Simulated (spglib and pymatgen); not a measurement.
An unreduced description of a crystal follows.

```cif
data_As4Mo2O18Rb4
_chemical_formula_sum 'As4 Mo2 O18 Rb4'
_space_group_name_H-M_alt 'P 1'
_space_group_IT_number 1
_cell_length_a 11.12251
_cell_length_b 9.23295
_cell_length_c 7.79361
_cell_angle_alpha 70.169
_cell_angle_beta 136.464
_cell_angle_gamma 112.663
loop_
_space_group_symop_operation_xyz
  'x, y, z'
loop_
_atom_site_label
_atom_site_type_symbol
_atom_site_fract_x
_atom_site_fract_y
_atom_site_fract_z
_atom_site_occupancy
As1 As 0.44512 0.62908 0.56982 1
As2 As 0.10052 0.34448 0.89722 1
As3 As 0.45622 0.88858 0.76492 1
As4 As 0.08942 0.08498 0.70212 1
Mo1 Mo 0.34672 0.24148 0.54412 1
Mo2 Mo 0.19892 0.73208 0.92292 1
O1 O 0.42792 0.74138 0.32872 1
O2 O 0.34182 0.71628 0.59912 1
O3 O 0.23422 0.95928 0.94812 1
O4 O 0.65372 0.61118 0.83372 1
O5 O 0.20382 0.25728 0.86792 1
O6 O 0.89192 0.36238 0.63332 1
O7 O 0.65992 0.96198 0.86932 1
O8 O 0.25582 0.52408 0.99412 1
O9 O 0.28982 0.44948 0.47292 1
O10 O 0.50372 0.32218 0.51692 1
O11 O 0.48582 0.21948 0.86842 1
O12 O 0.88572 0.01158 0.59772 1
O13 O 0.11772 0.23218 0.13832 1
O14 O 0.10362 0.14738 0.48362 1
O15 O 0.04192 0.65138 0.95012 1
O16 O 0.31142 0.01428 0.51892 1
O17 O 0.44202 0.82618 0.98342 1
O18 O 0.05982 0.75408 0.59862 1
Rb1 Rb 0.85642 0.35228 0.06972 1
Rb2 Rb 0.58322 0.10558 0.37532 1
Rb3 Rb 0.68922 0.62128 0.39732 1
Rb4 Rb 0.96242 0.86798 0.09172 1
```

Reduce this cell to its standard setting and name the space group.

Triclinic, point group -1, Pearson symbol aP28; the primitive cell holds 28 atoms. Sites, in one of the equivalent choices of origin:

Space group P-1 (No. 2); a = 7.666 Å, b = 7.794 Å, c = 9.233 Å, α = 70.17°, β = 77.63°, γ = 87.99°

```csv
atom,site,symmetry,x,y,z
Rb,2i,1,0.0836,0.7474,0.6345
Rb,2i,1,0.1896,0.8314,0.1188
Mo,2i,1,0.4261,0.2367,0.2547
As,2i,1,0.6834,0.6520,0.0982
As,2i,1,0.3277,0.1640,0.6423
O,2i,1,0.2691,0.0525,0.3354
O,2i,1,0.4830,0.2224,0.4627
O,2i,1,0.2870,0.4219,0.2327
O,2i,1,0.6551,0.0599,0.2454
O,2i,1,0.6692,0.4193,0.1606
O,2i,1,0.4310,0.2966,0.7295
O,2i,1,0.1129,0.2487,0.9752
O,2i,1,0.1191,0.2193,0.6244
O,2i,1,0.4614,0.2468,0.0275
```

The structure is the DFT-relaxed one (GGA, GGA+U or r2SCAN) of Materials Project entry mp-555873. Worked out with spglib and pymatgen to 0.01 Å.
